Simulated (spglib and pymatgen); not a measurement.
Space group Fd-3m, origin choice 1 (No. 227); a = 8.480 Å, b = 8.480 Å, c = 8.480 Å, α = 90.00°, β = 90.00°, γ = 90.00°

```json
[
 {"atom": "Fe", "site": "16d", "symmetry": ".-3m", "x": "0.6250", "y": "0.6250", "z": "0.6250"},
 {"atom": "Ni", "site": "8a", "symmetry": "-43m", "x": "0.0000", "y": "0.0000", "z": "0.0000"},
 {"atom": "O", "site": "32e", "symmetry": ".3m", "x": "0.3841", "y": "0.3841", "z": "0.3841"}
]
```

**Question.** Treat the ions as point charges Fe +3, Ni +2, O -2: what are the Madelung potentials and the lattice sum per formula unit?

**Answer.** Ewald energy -223.70 eV per Fe2NiO4 (-21584 kJ/mol). Potentials: Fe (16d) -32.87 V, Ni (8a) -26.11 V, O (32e) 24.75 V (zero of potential: the cell average). This is the point-charge term alone, without repulsion, polarisation or covalency.

The structure is the DFT-relaxed one (GGA, GGA+U or r2SCAN) of Materials Project entry mp-22684. Worked out with spglib and pymatgen to 0.01 Å.
